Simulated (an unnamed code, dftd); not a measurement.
Reaction: C4H6 (cyclobutene, SMILES C1=CCC1) → C4H5 (SMILES [C]1CCC=1, doublet) + H (doublet) (the C-H bond breaks)
Each species at its own B3LYP-D3(BJ)/def2-TZVP minimum (unnamed code).

Wanted: bond dissociation energy (0 K, harmonic B3LYP-D3(BJ) zero-point energies), in kJ/mol. Radicals and triplets start from unrestricted determinants; spin-orbit coupling is neglected. Correlated methods leave the cores frozen. No relativity. Double hybrids freeze cores in their MP2 part. Where a partner has so few electrons that a lower coupled-cluster level is exact, that level stands in. The UHF reference of C4H5 ([C]1=CCC1, doublet) is spin-contaminated (<S^2> up to 0.19 over the pure value in the sets run).

```json
[
 {"level": "PBE-D3(BJ)/def2-TZVPD", "program": "unnamed code + dftd3", "bond dissociation energy (kJ/mol)": "443.4"},
 {"level": "PBE-D4/def2-TZVPD", "program": "unnamed code + dftd4", "bond dissociation energy (kJ/mol)": "443.5"},
 {"level": "r2SCAN/def2-TZVPD", "program": "unnamed code", "bond dissociation energy (kJ/mol)": "438.6"},
 {"level": "PBE0/def2-TZVPD", "program": "unnamed code", "bond dissociation energy (kJ/mol)": "445.9"},
 {"level": "CAM-B3LYP-D4/def2-TZVPD", "program": "unnamed code + dftd4", "bond dissociation energy (kJ/mol)": "458.5"},
 {"level": "CAM-B3LYP/def2-TZVPD", "program": "unnamed code", "bond dissociation energy (kJ/mol)": "457.1"},
 {"level": "B2PLYP/def2-TZVPD", "program": "unnamed code", "bond dissociation energy (kJ/mol)": "452.3"},
 {"level": "MP2/cc-pVDZ", "program": "unnamed code", "bond dissociation energy (kJ/mol)": "463.7"},
 {"level": "CCSD/cc-pVTZ", "program": "unnamed code", "bond dissociation energy (kJ/mol)": "456.5"},
 {"level": "CCSD(T)/cc-pVDZ", "program": "unnamed code", "bond dissociation energy (kJ/mol)": "443.0"},
 {"level": "CCSD(T)/cc-pVTZ", "program": "unnamed code", "bond dissociation energy (kJ/mol)": "457.9"},
 {"level": "CCSDT(Q)/cc-pVDZ", "program": "unnamed code", "bond dissociation energy (kJ/mol)": "441.0"}
]
```
